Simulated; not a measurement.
Migration barriers of vacancies in oxides: PBE bands (plane waves to 420 eV, PAW, climbing-image NEB) beside r2SCAN single points (500 eV) at the PBE geometries. Forward barriers of single hops from the lowest site run, static nuclei, no finite-size correction. The rows are a random draw from the bands that converged and passed our checks of state and shape. Saddle orders were checked for a part of the study's bands only and are not shown. Vacancies start on their lattice site; split forms were not set up. Charge states are imposed. Spin-orbit coupling is left out.

| Defect | Route | Hop (Å), direction in the unit cell | End over start, densest mesh run (eV) | Cell and PBE mesh | r2SCAN k-points | PBE (eV) | r2SCAN (eV) |
|---|---|---|---|---|---|---|---|
| O vacancy in YOF (R-3m), charge +2 | a nearby O jumps into the vacancy | 2.33 along (0.28, -0.28, -0.07) | 0.00 | 72 sites, Γ | same mesh | 0.64 | 0.70 |
| Zn vacancy in spinel ZnGa2O4, charge -2 | a nearby Zn jumps into the vacancy | 3.60 along (-0.25, -0.25, -0.25) | 0.00 | 56 sites, Γ | same mesh | 0.72 | (withheld) |
| O vacancy in polar orthorhombic HfO2, charge 0 | a nearby O jumps into the vacancy | 2.42 along (0.04, 0.00, -0.47) | 0.00 | 96 sites, Γ | same mesh | 2.31 | 2.54 |
| O vacancy in monoclinic HfO2, charge +2 | a nearby O jumps into the vacancy | 2.49 along (0.01, -0.12, 0.45) | 0.00 | 96 sites, Γ | same mesh | 0.87 | 0.97 |
| O vacancy in monoclinic HfO2, charge +2 | a nearby O jumps into the vacancy | 2.27 along (0.14, 0.31, -0.25) | 0.00 | 96 sites, Γ | same mesh | 0.80 | (withheld) |
| O vacancy in corundum, charge +2 | a nearby O jumps into the vacancy | 2.32 along (-0.56, -0.28, 0.00) | 0.00 | 120 sites, Γ | same mesh | 0.88 | 0.89 |
| Al vacancy in corundum, charge -3 | a nearby Al jumps into the vacancy | 2.43 along (-0.29, -0.57, 0.03) | 0.00 | 120 sites, Γ | same mesh | 1.49 | 1.46 |
| O vacancy in theta Al2O3, charge +2 | a nearby O jumps into the vacancy (strongly reconstructed ends) | 2.89 along (0.00, -0.98, 0.00) | 0.00 | 120 sites, Γ | same mesh | 1.91 | 1.96 |

### Question
Some entries are withheld; supply them.

### Answer

- O vacancy in monoclinic HfO2, charge +2, r2SCAN (eV): 0.76
- Zn vacancy in spinel ZnGa2O4, charge -2, r2SCAN (eV): 0.71
